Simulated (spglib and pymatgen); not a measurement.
CaCu9Sn4 in I4/mcm

Space group I4/mcm (No. 140); a = 8.6704 Å, b = 8.6704 Å, c = 12.4597 Å, α = 90.00°, β = 90.00°, γ = 90.00°

```csv
atom,site,symmetry,x,y,z
Ca,4a,422,0.0000,0.0000,0.2500
Cu,16k,m..,0.0552,0.2013,0.0000
Cu,16l,..m,0.1079,0.3921,0.1741
Cu,4d,m.mm,0.0000,0.5000,0.0000
Sn,16l,..m,0.3141,0.1859,0.1266
```

**Question.** How many optical modes are there at Γ, of which symmetry, and which show in IR and Raman spectra?

**Answer.** Point group 4/mmm, 28 atoms in the primitive cell, 84 modes. Γ = 6A1g + 5A2g + 4B1g + 6B2g + 9Eg + 3A1u + 7A2u + 6B1u + 3B2u + 13Eu. Acoustic: A2u + Eu. IR active: 6A2u + 12Eu. Raman active: 6A1g + 4B1g + 6B2g + 9Eg. Silent: 5A2g + 3A1u + 6B1u + 3B2u. (Labels as in phonopy's character tables, standard setting.)

The structure is the DFT-relaxed one (GGA, GGA+U or r2SCAN) of Materials Project entry mp-571034. By spglib and pymatgen, symprec 0.01 Å.
